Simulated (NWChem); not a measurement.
C$_{3}$H$_{6}$OSi; SMILES O1C=C[SiH2]C1

```xyz
11

C      0.8070     1.1939     0.0000
C      1.3493    -0.0404     0.0000
Si    -0.0431    -1.2536     0.0000
C     -1.2963     0.2032     0.0000
O     -0.5156     1.4078     0.0000
H      1.3645     2.1373     0.0000
H      2.4316    -0.1683     0.0000
H     -0.1657    -2.1342     1.2043
H     -0.1657    -2.1342    -1.2043
H     -1.9478     0.2238     0.8882
H     -1.9478     0.2238    -0.8882
```
Atoms are numbered in this order, from 1.

Results from NWChem. Medium grid unless said otherwise, to which SCAN and Minnesota functionals are sensitive. Structure relaxed at the PBE0/def2-SVP level. Hybrids' shares of exact exchange are those that their runs print; pure functionals count as 0. The functionals differ in more than this share.

| row | share of exact exchange | orbital gap (eV) |
|---|---|---|
| PBE/def2-SVP | 0.00 | 4.75 |
| B3LYP/def2-SVP | 0.20 | 6.49 |
| B3PW91/def2-SVP | 0.20 | 6.52 |
| M06/def2-SVP | 0.27 | 7.01 |
| M06-2X/def2-SVP | 0.54 | withheld |

Question: Fit a straight line of the last column on the one before it, predict the withheld value, and compare with the run.

Answer: 
1. Means of the 4 shown rows: x = 0.168, y = 6.192. Slope Σ(x − x̄)(y − ȳ)/Σ(x − x̄)² = 0.3457/0.04068 = 8.500; intercept 4.769.
2. The shown rows scatter about the line by 0.040 (root mean square); the largest residual is -0.05, at M06/def2-SVP.
3. At x = 0.54 (M06-2X/def2-SVP; beyond the shown range) the line gives 9.36.
4. The run gives 9.07, -0.29 from the line, 7.3 times the scatter.
